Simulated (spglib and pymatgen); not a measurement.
# Ho₅Zr₃(Ni₄As₃)₄: a form to analyse

A powder of Ho$_{5}$Zr$_{3}$(Ni$_{4}$As$_{3}$)$_{4}$ is hexagonal.

Simulated powder pattern, Mo Kα, λ = 0.71073 Å (kinematic, ideal powder, no thermal factors, no anomalous dispersion; the 18 strongest lines at most, above 1 %, up to 2θ = 45°):

```csv
2θ (°),I/Imax (%)
13.30,12
14.31,9.3
15.24,27
16.53,100
16.92,23
16.95,55
18.48,9.2
19.93,11
20.60,13
21.00,37
21.92,12
22.22,37
24.89,19
27.09,12
30.76,27
31.41,9.5
32.30,10
34.33,11
```

### Question
What lattice and cell parameters give these lines?

### Answer
Centring P, a = b = 12.780 Å, c = 3.899 Å, α = β = 90.00°, γ = 120.00°. Lines: 13.30° (3 1 -4 0), 14.31° (2 1 -3 1), 15.24° (3 0 -3 1), 16.53° (2 2 -4 1), 16.92° (4 1 -5 0), 16.95° (3 1 -4 1), 18.48° (5 0 -5 0), 19.93° (4 1 -5 1), 20.60° (5 1 -6 0), 21.00° (0002), 21.92° (3 3 -6 1), 22.22° (6 0 -6 0), 24.89° (4 3 -7 1), 27.09° (4 1 -5 2), 30.76° (6 0 -6 2), 31.41° (6 3 -9 1), 32.30° (7 2 -9 1), 34.33° (2 2 -4 3). The structure behind the pattern has space group P-62m (No. 189); the lines alone need not fix it.

Structure: Materials Project mp-1205128, relaxed with DFT. Analysis: spglib and pymatgen, 0.01 Å.
